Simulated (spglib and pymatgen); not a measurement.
Simulated powder pattern, Co Kα, λ = 1.79026 Å (kinematic, ideal powder, no thermal factors, no anomalous dispersion; the 14 strongest lines at most, above 1 %, up to 2θ = 90°):

```tsv
2θ (°)	I/Imax (%)
32.28	6.4
38.78	100
42.19	82
43.15	44
49.29	33
51.31	19
54.41	23
60.15	13
66.84	16
71.85	20
76.45	18
80.71	28
85.17	4.9
85.43	10
```

### Question
Pick the candidate that matches the pattern.
A) SmIn5Rh, P4/mmm (No. 123), a = b = 4.6532 Å, c = 7.5138 Å, α = β = γ = 90.00°
B) YIn5Rh, P4/mmm (No. 123), a = b = 4.6378 Å, c = 7.4429 Å, α = β = γ = 90.00°
C) HoInRh, P-62m (No. 189), a = b = 7.4367 Å, c = 3.9158 Å, α = β = 90.00°, γ = 120.00°
D) Ho(GeRh)2, I4/mmm (No. 139), a = b = 4.1011 Å, c = 10.2593 Å, α = β = γ = 90.00°

### Answer
C, HoInRh, P-62m (No. 189), a = b = 7.4367 Å, c = 3.9158 Å, α = β = 90.00°, γ = 120.00°

Other candidates: YIn5Rh, DFT-relaxed, Materials Project mp-1206242; Ho(GeRh)2, DFT-relaxed, Materials Project mp-569650; SmIn5Rh, DFT-relaxed, Materials Project mp-1206468.

Coordinates from mp-11104 of the Materials Project (computed, not measured). Worked out with spglib and pymatgen to 0.01 Å.
